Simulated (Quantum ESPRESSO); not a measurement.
Be4Se3S, space group P-43m (No. 215):

```xyz
8
Lattice="5.1035 0.0000 0.0000 0.0000 5.1035 0.0000 0.0000 0.0000 5.1035" Properties=species:S:1:pos:R:3 pbc="T T T"
Be     0.0342     0.0342    -0.0342
S      1.2759     1.2759     3.8276
Be     0.0342     2.5176     2.5859
Se     1.2759     3.8276     1.2759
Be     2.5176     0.0342     2.5859
Se     3.8276     1.2759     1.2759
Be     2.5176     2.5176    -0.0342
Se     3.8276     3.8276     3.8276
```
The cell was made here from a computed Materials Project entry: one of 4 Se replaced by S, cell and atoms relaxed (PBE without dispersion, pw.x of a modified build of Quantum ESPRESSO, symmetry kept). The parent is BeSe in F-43m; whether this form has been observed was not checked. The swapped cell is a model, not a known phase. Stability against distortions was not tested.

```csv
site,Wyckoff letter,site symmetry
Be,e,3m
S,a,-43m
Se,c,-42m
```

Cores are frozen. Se had no test against all-electron runs.

Question: Where does symmetry force the field gradient to vanish or to be axial, and what does the PAW reconstruction of the field gradient on a scalar-relativistic PBE ground state (Quantum ESPRESSO, JTH datasets) give?

Answer: 
```tsv
site	by symmetry	Vzz (a.u.)	η_Q
Be	axial, η = 0 (an axis of order 3 or more)	under 0.02	–
S	vanishes (cubic site)	0	–
Se	axial, η = 0 (an axis of order 3 or more)	-0.259	0.00
```
